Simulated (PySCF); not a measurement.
Gas-phase reaction: GeH3Cl + 2 Cl2 + 2 GeCl2 = 3 GeHCl3

Computed with PySCF (xtb for GFN2) and rigid-rotor harmonic-oscillator thermochemistry at 1 bar. † marks an energy on the PBE0/def2-TZVP geometry and frequencies; other levels use their own. All species are closed-shell singlets. Ge: all electrons, no relativistic terms. The harmonic model lacks anharmonicity and excited electronic states, which grow with temperature; levels with a mode under 35 cm⁻¹ are left out.

ΔH° and ΔS° at 298 K: BLYP/def2-TZVP† -544 kJ, -312 J/K; GFN2-xTB -421 kJ, -293 J/K; PBE/def2-SVP -668 kJ, -310 J/K; PBE0/def2-TZVP -692 kJ, -312 J/K.

Q: With the heat capacities included, give log10 K (1 bar) at 500, 600, 800, 1600, 1800 K from BLYP/def2-TZVP†, GFN2-xTB, PBE/def2-SVP, PBE0/def2-TZVP.

A: 
```
T (K)  BLYP/def2-TZVP†  GFN2-xTB  PBE/def2-SVP  PBE0/def2-TZVP
-----  ---------------  --------  ------------  --------------
500               40.6      28.8          53.6            56.1
600               31.3      21.6          42.1            44.1
800               19.6      12.7          27.8            29.3
1600               2.4      -0.4           6.5             7.3
1800               0.6      -1.8           4.2             4.9
```
